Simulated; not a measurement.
# Be in Fd-3m

Space group Fd-3m, origin choice 1 (No. 227); a = b = c = 4.8989 Å, α = β = γ = 90.00°

```json
[
 {"atom": "Be", "site": "8a", "symmetry": "-43m", "x": "0.0000", "y": "0.0000", "z": "0.0000"}
]
```

In a 2×2×2 supercell of the conventional cell, repeated periodically, the Be atom at (0.0000, 0.0000, 0.0000) of the first cell is replaced by Sc; no atom relaxes.

Task: Give the symmetry of the changed crystal and its independent sites.

Result: Cubic, point group -43m (order 24, from 48), Pearson symbol cP64. (No energy is implied.) Sites in one of the equivalent settings:

Space group P-43m (No. 215); a = b = c = 9.798 Å, α = β = γ = 90.00°

```tsv
atom	site	symmetry	x	y	z
Be	12i	..m	0.0000	0.2500	0.2500
Be	12i	..m	0.2500	0.2500	0.5000
Be	4e	.3m	0.1250	0.1250	0.1250
Be	12i	..m	0.1250	0.1250	0.6250
Be	12i	..m	0.1250	0.3750	0.3750
Be	4e	.3m	0.6250	0.6250	0.6250
Sc	1a	-43m	0.0000	0.0000	0.0000
Be	3d	-42.m	0.0000	0.0000	0.5000
Be	3c	-42.m	0.0000	0.5000	0.5000
Be	1b	-43m	0.5000	0.5000	0.5000
```

The structure was relaxed: PBE, not spin-polarised, no dispersion term. These elements were put into this structure type; it need not be a real phase. (spglib and pymatgen; tolerance 0.01 Å.)
